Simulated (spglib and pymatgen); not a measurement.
Space group C2/c (No. 15); a = 9.6470 Å, b = 17.6300 Å, c = 7.7974 Å, α = γ = 90.00°, β = 122.66°

| atom | site | symmetry | x | y | z |
|---|---|---|---|---|---|
| Ba | 4e | 2 | 0.0000 | 0.0570 | 0.7500 |
| Ba | 4e | 2 | 0.0000 | 0.4347 | 0.2500 |
| Ba | 4e | 2 | 0.0000 | 0.1902 | 0.2500 |
| Si | 8f | 1 | 0.3525 | 0.1817 | 0.1565 |
| As | 8f | 1 | 0.2536 | 0.3014 | 0.2025 |
| As | 8f | 1 | 0.2619 | 0.0733 | 0.2451 |

Task: List the spots of the zero-order Laue zone for the beam along [111].

Result: one of each Friedel pair, out to 0.59 1/Å (kinematic intensities, thin crystal, no double diffraction; above 0.5 % of the strongest):

```csv
hkl,g (1/Å),d (Å),I (%)
1 -1 0,0.136,7.376,0.9
2 0 -2,0.269,3.714,42
2 -2 0,0.271,3.688,18
0 2 -2,0.325,3.076,2.3
3 -1 -2,0.333,3.001,2.5
3 -3 0,0.407,2.459,14
1 -3 2,0.421,2.374,2.7
4 -2 -2,0.432,2.317,7.9
4 0 -4,0.538,1.857,100
5 -3 -2,0.546,1.831,21
1 3 -4,0.578,1.729,11
5 -1 -4,0.590,1.694,0.7
```

Coordinates from mp-11692 of the Materials Project (computed, not measured). Analysis: spglib and pymatgen, 0.01 Å.
